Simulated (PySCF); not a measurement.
Gas-phase reaction: 3 Ga(CH₃)₃ + H₂ ⇌ 3 GaH(CH₃)₂ + C₃H₈

Method: PySCF energies plus ideal-gas RRHO corrections (1 bar). † marks an energy on the PBE0/def2-TZVP geometry and frequencies; other levels use their own. 6-31G* has spherical d functions here. All species are closed-shell singlets. B3LYP is the form with VWN-RPA correlation. Ga: all electrons, no relativistic terms. GaH(CH₃)₂: computed as isolated molecules; such fragments, hydroxides, amides, oligomers or adducts are transient or little studied in the gas.

HF/6-31G* gives ΔH°(298 K) = -12 kJ.

Task: What do B3LYP/def2-TZVP†, HF/def2-TZVP†, B3LYP/6-31G* give?

Result: B3LYP/def2-TZVP†: 35 kJ; HF/def2-TZVP†: 1 kJ; B3LYP/6-31G*: 20 kJ. For scale, ΔH°(298 K) is -12 kJ at this level, 45 kJ at ωB97M-V/def2-TZVP†, and runs from -12 to 70 kJ over the 18 levels computed († marks an energy on the PBE0/def2-TZVP geometry).
